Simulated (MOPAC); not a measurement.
Input file for MOPAC: PM7 on MgS-, 2S+1 = 2, a spin state set in the input, which need not be the lowest, a point of a bond scan (R = 2.217 Å). Charge -1.

```
PM7 1SCF PRECISE CHARGE=-1 UHF MS=0.5 THREADS=1
MgS

Mg     0.00000000 1     0.00000000 1     0.00000000 1
S      0.00000000 1     0.00000000 1     2.21740600 1
```

The log:

```
*******************************************************************************
 **                                                                           **
 **                              MOPAC v23.2.5                                **
 **                                                                           **
 *******************************************************************************
 ** MOPAC's Digital Object Identifier: https://doi.org/10.5281/zenodo.6511958 **
 **                                                                           **
 ** Please cite the open-source release paper for use of this MOPAC version:  **
 ** J. E. Moussa and J. J. P. Stewart (2026)                                  **
 ** MOPAC: An open-source semiempirical molecular orbital program             **
 ** J. Open Source Softw., 11(119), 8025, https://doi.org/10.21105/joss.08025 **
 *******************************************************************************

                              PM7 CALCULATION RESULTS

 *******************************************************************************
 *  PM7        - The PM7 Hamiltonian to be used
 *  UHF        - UNRESTRICTED HARTREE-FOCK CALCULATION
 *
 *
 *
 *                 CHARGE ON SYSTEM = -1
 *
 *
 *
 *  MS=        - IN MECI, MAGNETIC COMPONENT OF SPIN =  0.5
 *  PRECISE    - TIGHTER CRITERIA TO BE USED
 *  1SCF       - DO 1 SCF AND THEN STOP
 *  THREADS=1  - MULTI-THREADING NOT USED
 *  T=         - A TIME OF 172800.0 SECONDS REQUESTED
 *  DUMP=N     - RESTART FILE WRITTEN EVERY 7200.0 SECONDS REQUESTED
 *******************************************************************************
PM7 1SCF PRECISE CHARGE=-1 UHF MS=0.5 THREADS=1
 MgS

   ATOM   CHEMICAL          X               Y               Z
  NUMBER   SYMBOL      (ANGSTROMS)     (ANGSTROMS)     (ANGSTROMS)

     1      Mg          0.00000000  *   0.00000000  *   0.00000000  *
     2       S          0.00000000  *   0.00000000  *   2.21740600  *



          CARTESIAN COORDINATES

    NO.       ATOM           X           Y           Z

     1        Mg          0.0000      0.0000      0.0000
     2         S          0.0000      0.0000      2.2174

 General Reference for PM7:
 "Optimization of Parameters for Semiempirical Methods VI: More Modifications to the
 NDDO Approximations and Re-optimization of Parameters", J. J. P. Stewart, J. Mol. Mod., 1:32, 19 (2013)
 https://link.springer.com/article/10.1007/s00894-012-1667-x

           Empirical Formula: Mg S  =     2 atoms



      MOLECULAR POINT GROUP   :   C*v


          UHF CALCULATION, NO. OF ALPHA ELECTRONS =    5
                           NO. OF BETA  ELECTRONS =    4

 -------------------------------------------------------------------------------
 PM7 1SCF PRECISE CHARGE=-1 UHF MS=0.5 THREADS=1
 MgS



     1SCF WAS SPECIFIED, SO BFGS WAS NOT USED
     SCF FIELD WAS ACHIEVED


                              PM7 CALCULATION
                                                       MOPAC v23.2.5 Linux




          FINAL HEAT OF FORMATION =          4.19188 KCAL/MOL =      17.53881 KJ/MOL


          COSMO AREA              =         83.34 SQUARE ANGSTROMS
          COSMO VOLUME            =         66.71 CUBIC ANGSTROMS

          IONIZATION POTENTIAL    =          1.890847 EV
          ALPHA SOMO LUMO (EV)    =         -1.891  6.165
          BETA  SOMO LUMO (EV)    =         -2.326  6.563
          NO. OF ALPHA ELECTRONS  =          5
          NO. OF BETA  ELECTRONS  =          4
          MOLECULAR WEIGHT        =         56.3650         POINT GROUP:  C*v

          MOLECULAR DIMENSIONS (Angstroms)

            Atom       Atom       Distance
            S     2   Mg     1     2.21741
            S     2   Mg     1     0.00000
           Mg     1    S     2     0.00000


          SCF CALCULATIONS        =          1





   ATOM   CHEMICAL          X               Y               Z
  NUMBER   SYMBOL      (ANGSTROMS)     (ANGSTROMS)     (ANGSTROMS)

     1      Mg          0.00000000  *   0.00000000  *   0.00000000  *
     2       S          0.00000000  *   0.00000000  *   2.21740600  *

                             CARTESIAN COORDINATES

   1   Mg        0.000000000     0.000000000     0.000000000
   2    S        0.000000000     0.000000000     2.217406000


           Empirical Formula: Mg S  =     2 atoms



      MOLECULAR POINT GROUP   :   C*v


          ALPHA EIGENVALUES
 -19.41244  -4.78178  -2.37403  -2.37403  -1.89085   6.16495   6.16495   6.89986
   7.11310   7.11310   7.25667   7.25667   9.75937


           BETA EIGENVALUES
 -18.98561  -4.10460  -2.32636  -2.32636   6.56329   6.98761   6.98761   7.03219
   7.25877   7.25877   7.35669   7.35669   9.60190


              NET ATOMIC CHARGES AND DIPOLE CONTRIBUTIONS

  ATOM NO.   TYPE          CHARGE      No. of ELECS.   s-Pop       p-Pop       d-Pop
    1         Mg           0.414598        1.5854     1.03396     0.55144
    2          S          -1.414598        7.4146     1.95411     5.42723     0.03325
 DIPOLE           X         Y         Z       TOTAL
 POINT-CHG.     0.000     0.000    -9.008     9.008
 HYBRID         0.000    -0.000     1.714     1.714
 SUM            0.000    -0.000    -7.294     7.294


          ATOMIC ORBITAL ELECTRON POPULATIONS

     Atom    s        px        py        pz      x^2-y^2     xz        z^2       yz        xy
    1 Mg   1.03396   0.02680   0.02680   0.49784
    2  S   1.95411   1.96758   1.96758   1.49207   0.00000   0.00562   0.02201   0.00562   0.00000


                    (SZ)    =    0.500000
                    (S**2)  =    0.760059


          ATOMIC ORBITAL SPIN POPULATIONS

    Atom   Total    s     px     py     pz   x^2-y^2  xz     z^2    yz     xy
         Atomic
    1 Mg  0.8426  0.397  0.006  0.006  0.435
    2  S  0.1574  0.005 -0.008 -0.008  0.156  0.000  0.002  0.007  0.002  0.000

 **********************
 *                    *
 * JOB ENDED NORMALLY *
 *                    *
 **********************




 == MOPAC DONE ==
```

The run finished.

Cost: about 0.04 core-seconds (a rough figure).
